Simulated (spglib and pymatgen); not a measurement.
```cif
data_H8N2O8Re2
_chemical_formula_sum 'Re2 H8 N2 O8'
_space_group_name_H-M_alt 'P 1'
_space_group_IT_number 1
_cell_length_a 7.55561
_cell_length_b 7.55561
_cell_length_c 7.55561
_cell_angle_alpha 131.141
_cell_angle_beta 131.141
_cell_angle_gamma 71.589
loop_
_space_group_symop_operation_xyz
  'x, y, z'
loop_
_atom_site_label
_atom_site_type_symbol
_atom_site_fract_x
_atom_site_fract_y
_atom_site_fract_z
_atom_site_occupancy
Re1 Re 0.75000 0.25000 0.50000 1
Re2 Re 0.00000 0.00000 0.00000 1
H1 H 0.15654 0.57308 0.32952 1
H2 H 0.32308 0.49356 0.91654 1
H3 H 0.24356 0.82702 0.67048 1
H4 H 0.57702 0.40654 0.08346 1
H5 H 0.59346 0.67692 0.17048 1
H6 H 0.42692 0.75644 0.58346 1
H7 H 0.50644 0.42298 0.82952 1
H8 H 0.17298 0.84346 0.41654 1
N1 N 0.50000 0.50000 0.00000 1
N2 N 0.25000 0.75000 0.50000 1
O1 O 0.03321 0.44415 0.81312 1
O2 O 0.19415 0.88103 0.91094 1
O3 O 0.63103 0.22009 0.18688 1
O4 O 0.97009 0.28321 0.08906 1
O5 O 0.71679 0.80585 0.68688 1
O6 O 0.55585 0.36897 0.58906 1
O7 O 0.11897 0.02991 0.31312 1
O8 O 0.77991 0.96679 0.41094 1
```

Problem. Reduce this cell to its standard setting and name the space group.

Solution. Tetragonal, point group 4/m, Pearson symbol tI40; the primitive cell holds 20 atoms. Sites, in one of the equivalent choices of origin:

Space group I4₁/a, origin choice 1 (No. 88); a = 6.2496 Å, b = 6.2496 Å, c = 12.2570 Å, α = 90.00°, β = 90.00°, γ = 90.00°

```json
[
 {"atom": "Re", "site": "4a", "symmetry": "-4..", "x": "0.0000", "y": "0.0000", "z": "0.0000"},
 {"atom": "H", "site": "16f", "symmetry": "1", "x": "0.1270", "y": "0.0435", "z": "0.5499"},
 {"atom": "N", "site": "4b", "symmetry": "-4..", "x": "0.0000", "y": "0.0000", "z": "0.5000"},
 {"atom": "O", "site": "16f", "symmetry": "1", "x": "0.2011", "y": "0.3880", "z": "0.1679"}
]
```

Coordinates from mp-24128 of the Materials Project (computed, not measured). (spglib and pymatgen; tolerance 0.01 Å.)
